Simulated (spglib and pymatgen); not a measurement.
NdNiP structure problem

Space group P6₃/mmc (No. 194); a = b = 3.9481 Å, c = 16.2199 Å, α = β = 90.00°, γ = 120.00°

```json
[
 {"atom": "Nd", "site": "2a", "symmetry": "-3m.", "x": "0.0000", "y": "0.0000", "z": "0.0000"},
 {"atom": "Nd", "site": "2b", "symmetry": "-6m2", "x": "0.0000", "y": "0.0000", "z": "0.2500"},
 {"atom": "Ni", "site": "4f", "symmetry": "3m.", "x": "0.3333", "y": "0.6667", "z": "0.1250"},
 {"atom": "P", "site": "4f", "symmetry": "3m.", "x": "0.6667", "y": "0.3333", "z": "0.1249"}
]
```

Task: List the spots of the zero-order Laue zone for the beam along [010].

Result: one of each Friedel pair, out to 0.88 1/Å (kinematic intensities, thin crystal, no double diffraction; above 0.5 % of the strongest):

| hkl | g (1/Å) | d (Å) | I (%) |
|---|---|---|---|
| 004 | 0.247 | 4.055 | 0.7 |
| 100 | 0.292 | 3.419 | 18 |
| 104 | 0.383 | 2.614 | 91 |
| 1 0 -4 | 0.383 | 2.614 | 91 |
| 008 | 0.493 | 2.027 | 100 |
| 108 | 0.573 | 1.744 | 6.4 |
| 1 0 -8 | 0.573 | 1.744 | 6.4 |
| 200 | 0.585 | 1.710 | 6.2 |
| 204 | 0.635 | 1.575 | 35 |
| 2 0 -4 | 0.635 | 1.575 | 35 |
| 208 | 0.765 | 1.307 | 3.7 |
| 2 0 -8 | 0.765 | 1.307 | 3.7 |
| 1 0 12 | 0.796 | 1.257 | 21 |
| 1 0 -12 | 0.796 | 1.257 | 21 |
| 300 | 0.877 | 1.140 | 28 |

The structure is the DFT-relaxed one (GGA, GGA+U or r2SCAN) of Materials Project entry mp-1102901. (spglib and pymatgen; tolerance 0.01 Å.)
